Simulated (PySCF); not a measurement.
C₃H₄O₂, SMILES O=C/C=C\O.

Geometry: ωB97X-D3(BJ)/def2-SVP. One conformer was computed; it need not be the lowest.

Method: TDDFT-PBE0/def2-SVPD (PySCF).

Vertical excitations. The molecule is in vacuum. State labels are in the subgroup Cs.

```json
[
 {"state": "S1", "symmetry": "A\"", "energy (eV)": "4.03", "λ (nm)": "307", "f": "0.001", "main pairs": "HOMO−1→LUMO 99 %"},
 {"state": "S2", "symmetry": "A'", "energy (eV)": "5.15", "λ (nm)": "241", "f": "0.215", "main pairs": "HOMO→LUMO 99 %"},
 {"state": "S3", "symmetry": "A\"", "energy (eV)": "6.97", "λ (nm)": "178", "f": "0.014", "main pairs": "HOMO→LUMO+1 99 %"},
 {"state": "S4", "symmetry": "A\"", "energy (eV)": "7.22", "λ (nm)": "172", "f": "0.000", "main pairs": "HOMO−2→LUMO 85 %, HOMO−1→LUMO+3 14 %"},
 {"state": "S5", "symmetry": "A'", "energy (eV)": "7.49", "λ (nm)": "165", "f": "0.010", "main pairs": "HOMO−1→LUMO+1 94 %"},
 {"state": "S6", "symmetry": "A\"", "energy (eV)": "7.80", "λ (nm)": "159", "f": "0.000", "main pairs": "HOMO−1→LUMO+3 82 %, HOMO−2→LUMO 15 %"},
 {"state": "S7", "symmetry": "A\"", "energy (eV)": "7.88", "λ (nm)": "157", "f": "0.000", "main pairs": "HOMO→LUMO+2 94 %"},
 {"state": "S8", "symmetry": "A\"", "energy (eV)": "7.95", "λ (nm)": "156", "f": "0.006", "main pairs": "HOMO→LUMO+4 94 %"},
 {"state": "S9", "symmetry": "A'", "energy (eV)": "8.17", "λ (nm)": "152", "f": "0.014", "main pairs": "HOMO→LUMO+3 66 %, HOMO−3→LUMO 25 %"},
 {"state": "S10", "symmetry": "A'", "energy (eV)": "8.30", "λ (nm)": "149", "f": "0.028", "main pairs": "HOMO−1→LUMO+2 86 %"},
 {"state": "T1", "symmetry": "A'", "energy (eV)": "3.18", "λ (nm)": "390", "f": "0", "main pairs": "HOMO→LUMO 98 %"},
 {"state": "T2", "symmetry": "A\"", "energy (eV)": "3.58", "λ (nm)": "347", "f": "0", "main pairs": "HOMO−1→LUMO 97 %"},
 {"state": "T3", "symmetry": "A'", "energy (eV)": "6.11", "λ (nm)": "203", "f": "0", "main pairs": "HOMO−3→LUMO 59 %, HOMO→LUMO+3 32 %"},
 {"state": "T4", "symmetry": "A'", "energy (eV)": "6.54", "λ (nm)": "189", "f": "0", "main pairs": "HOMO→LUMO+3 62 %, HOMO−3→LUMO 32 %"}
]
```
Triplets are in the Tamm–Dancoff approximation, which puts them higher than full response would, so one can lie above its singlet here.
